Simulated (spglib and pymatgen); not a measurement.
# Ho$_{2}$(SeO$_{3}$)$_{3}$: one structure

Consider the following.

```xyz
28
Lattice="6.9790 0.0000 0.0000 3.2375 7.3213 0.0000 3.0112 1.7391 8.2138" Properties=species:S:1:pos:R:3 pbc="T T T"
Ho     3.2657     2.2851     1.6707
Ho     9.9620     6.7753     6.5431
Ho     6.4584     6.3541     4.8445
Ho     6.7693     2.7062     3.3693
Se     3.3561     2.7895     4.8379
Se     9.8717     6.2709     3.3759
Se     6.0867     6.0243     1.6165
Se     7.1410     3.0361     6.5973
Se     6.3643     7.1824     7.9337
Se     6.8635     1.8779     0.2801
O      3.1097     1.2340     5.3891
O     10.1181     7.8264     2.8247
O      3.3681     4.3451     0.9815
O      9.8596     4.7153     7.2322
O      4.1799     6.1141     4.5233
O      9.0478     2.9463     3.6905
O      4.5417     2.5903     3.6034
O      8.6860     6.4700     4.6104
O      5.2194     6.5246     6.8355
O      8.0083     2.5358     1.3783
O      5.5170     2.3676     1.2271
O      7.7107     6.6927     6.9867
O      5.9585     3.1555     7.7908
O      7.2693     5.9048     0.4230
O      6.4842     7.4370     2.5175
O      6.7436     1.6234     5.6963
O      6.5890     4.9535     2.8699
O      6.6387     4.1068     5.3439
```

### Question
Reduce this cell to its standard setting and name the space group.

### Answer
Triclinic, point group -1, Pearson symbol aP28; the primitive cell holds 28 atoms. Sites, in one of the equivalent choices of origin:

Space group P-1 (No. 2); a = 6.9790 Å, b = 8.0052 Å, c = 8.9195 Å, α = 71.65°, β = 70.27°, γ = 66.14°

```csv
atom,site,symmetry,x,y,z
Ho,2i,1,0.2578,0.2638,0.2034
Ho,2i,1,0.6667,0.2722,0.4102
Se,2i,1,0.1149,0.2411,0.5890
Se,2i,1,0.4272,0.7761,0.1968
Se,2i,1,0.8535,0.2484,0.0341
O,2i,1,0.1566,0.0127,0.6561
O,2i,1,0.1689,0.5651,0.1195
O,2i,1,0.0346,0.7043,0.5507
O,2i,1,0.3457,0.2496,0.4387
O,2i,1,0.9329,0.3065,0.1678
O,2i,1,0.5925,0.2879,0.1494
O,2i,1,0.6509,0.7943,0.0515
O,2i,1,0.6406,0.0570,0.6935
O,2i,1,0.5180,0.5936,0.3494
```

Coordinates from mp-769014 of the Materials Project (computed, not measured). By spglib and pymatgen, symprec 0.01 Å.
